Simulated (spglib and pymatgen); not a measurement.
Space group P-62m (No. 189); a = b = 7.714 Å, c = 3.903 Å, α = β = 90.00°, γ = 120.00°

```json
[
 {"atom": "Sc", "site": "3f", "symmetry": "m2m", "x": "0.0000", "y": "0.2378", "z": "0.0000"},
 {"atom": "Sc", "site": "3g", "symmetry": "m2m", "x": "0.3828", "y": "0.3828", "z": "0.5000"},
 {"atom": "Te", "site": "2c", "symmetry": "-6..", "x": "0.3333", "y": "0.6667", "z": "0.0000"},
 {"atom": "Os", "site": "1b", "symmetry": "-62m", "x": "0.0000", "y": "0.0000", "z": "0.5000"}
]
```

Problem. List the strongest reflections for neutron radiation (λ = 1.5401 Å).

Solution. Simulated powder pattern, neutron, λ = 1.5401 Å (kinematic, ideal powder, no thermal factors, coherent scattering alone; the 30 strongest lines at most, above 1 %, up to 2θ = 90°):

```tsv
2θ (°)	I/Imax (%)	hkl
13.24	18	(1 0 -1 0)
32.60	100	(1 1 -2 1)
35.33	60	(2 0 -2 1)
35.51	53	(2 1 -3 0)
40.46	39	(3 0 -3 0)
42.60	48	(2 1 -3 1)
46.48	30	(0002)
47.07	8.4	(2 2 -4 0)
54.78	19	(3 1 -4 1)
59.83	44	(2 1 -3 2)
60.20	12	(4 0 -4 1)
60.32	11	(3 2 -5 0)
63.29	37	(3 0 -3 2)
63.77	13	(4 1 -5 0)
65.34	55	(3 2 -5 1)
68.30	9.4	(2 2 -4 2)
68.65	20	(4 1 -5 1)
70.39	18	(5 0 -5 0)
73.59	8.2	(3 3 -6 0)
74.73	7.9	(4 0 -4 2)
75.06	7.7	(5 0 -5 1)
77.31	25	(1 1 -2 3)
78.19	11	(3 3 -6 1)
78.87	17	(2 0 -2 3)
79.41	15	(3 2 -5 2)
79.74	23	(4 2 -6 1)
82.50	18	(4 1 -5 2)
83.49	18	(2 1 -3 3)
84.36	7.8	(5 1 -6 1)
88.61	29	(5 0 -5 2)
```

Coordinates from mp-11754 of the Materials Project (computed, not measured). Worked out with spglib and pymatgen to 0.01 Å.
